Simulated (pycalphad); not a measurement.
Computed with pycalphad from the COST 507 light-alloy database (1999), at 1 atm. The database dates from 1999; later assessments differ in places, in temperatures and in the compounds included.

Molar enthalpy of Zn-33.28Mg (wt.%) in equilibrium (SER reference):

```csv
T (°C),H (kJ/mol),phases
877,28.25,liquid
837,26.88,liquid
797,25.48,liquid
757,24.05,liquid
717,22.59,liquid
677,21.10,liquid
637,19.57,liquid
597,18.04,liquid
557,16.49,liquid
517,14.94,liquid
497,14.16,liquid
477,12.89,liquid + LAVES_C14
437,9.94,liquid + LAVES_C14
377,5.94,liquid + MG2ZN3
337,0.72,MGZN + MG7ZN3
317,0.07,MGZN + hcp
297,-0.50,MGZN + hcp
257,-1.63,MGZN + hcp
217,-2.73,MGZN + hcp
177,-3.82,MGZN + hcp
137,-4.89,MGZN + hcp
97,-5.94,MGZN + hcp
```

Cooling from 497 °C to 337 °C, across the freezing range, releases 13.4 kJ/mol, or 321 J/g. The slope is 39 J/(mol K) in the liquid and 32 J/(mol K) just below the solidus, where it includes any heat of precipitation. Liquidus 486 °C, solidus 341 °C. Changes were sought between steps of 20 K, so a narrower field can be missed.

Database names, with the compositions (at.%) that they take in these runs: LAVES_C14: Zn 66 Mg 34; MG2ZN3: Zn 60 Mg 40; MGZN: Zn 52 Mg 48; MG7ZN3: Mg 72 Zn 28.
